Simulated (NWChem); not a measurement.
System: CH$_{4}$MgOS; SMILES [Mg]([SH])[O]C

```xyz
8

Mg     0.0219     0.0950     0.0001
O      0.0071    -1.6715     0.0001
C      0.0127    -3.0440    -0.0001
H      0.1675    -3.4616    -1.0153
H      0.8165    -3.4592     0.6405
H     -0.9415    -3.4657     0.3746
S      0.0536     2.3993     0.0000
H     -1.2961     2.4937     0.0001
```
Atoms are numbered in this order, from 1.

Results from NWChem. Pople sets run with spherical d functions. Coordinates come from a PBE0/def2-SVP optimisation. Total energies compare along this basis series because the functional is fixed.

| level | basis functions | energy (Ha) | highest occupied level (eV) | orbital gap (eV) | dipole (D) |
|---|---|---|---|---|---|
| PBE/STO-3G | 32 | -705.1253 | -0.27 | 4.20 | 0.82 |
| PBE/3-21G | 52 | -709.8616 | -5.28 | 3.21 | 2.65 |
| PBE/6-31G* | 72 | -713.5942 | -5.50 | 3.56 | 1.53 |
| PBE/6-31+G* | 88 | -713.6038 | -5.73 | 3.62 | 1.38 |
| PBE/6-311G** | 112 | -713.6844 | -5.65 | 3.62 | 1.55 |
| PBE/6-311++G** | 132 | -713.6898 | -5.77 | 3.66 | 1.27 |
